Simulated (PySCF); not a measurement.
Gas-phase reaction: 4 WOF₄ + 3 H₂O₂ = 2 WF₅OH + 2 WO₂(OH)₂ + 3 F₂

Energies from PySCF (xtb for GFN2), thermal terms from the rigid-rotor harmonic-oscillator model, ideal gas at 1 bar. † marks an energy on the PBE0/def2-TZVP geometry and frequencies; other levels use their own. MP2 freezes the core. All species are closed-shell singlets. W: scalar-relativistic def2 core potential, no spin-orbit coupling. WF₅OH: computed as isolated molecules; such fragments, hydroxides, amides, oligomers or adducts are transient or little studied in the gas. MP2 isn't extrapolated to the basis-set limit. Warning, point group unlike the PBE0 one: H₂O₂, WF₅OH, WO₂(OH)₂ (GFN2-xTB).

```
level            ΔH°(298 K), kJ
---------------  --------------
BLYP/def2-TZVP†             ___
GFN2-xTB                    985
HF/def2-TZVP†               ___
MP2/def2-SVP†               885
MP2/def2-TZVPP†             880
PBE/def2-SVP                ___
PBE0/def2-TZVP              826
```

Q: What belongs in the gaps?

A: 
- BLYP/def2-TZVP†, ΔH°(298 K), kJ: 802
- HF/def2-TZVP†, ΔH°(298 K), kJ: 914
- PBE/def2-SVP, ΔH°(298 K), kJ: 813
